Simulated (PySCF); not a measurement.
Gas-phase reaction: GeHF₃ + HF ⇌ GeF₄ + H₂

Method: PySCF energies plus ideal-gas RRHO corrections (1 bar). † marks an energy on the PBE0/def2-TZVP geometry and frequencies; other levels use their own. MP2 freezes the core. All species are closed-shell singlets. Ge: all electrons, no relativistic terms. GeHF₃: computed as isolated molecules; such fragments, hydroxides, amides, oligomers or adducts are transient or little studied in the gas. MP2 isn't extrapolated to the basis-set limit.

ωB97X-V/def2-TZVP† gives ΔH°(298 K) = -44 kJ.

Question: What do MP2/def2-SVP†, PBE0/def2-TZVP, PBE0/def2-SVP† give?

Answer: MP2/def2-SVP†: -48 kJ; PBE0/def2-TZVP: -34 kJ; PBE0/def2-SVP†: -35 kJ. For scale, ΔH°(298 K) is -44 kJ at this level, -41 kJ at ωB97M-V/def2-TZVP†, and runs from -77 to -10 kJ over the 20 levels computed.
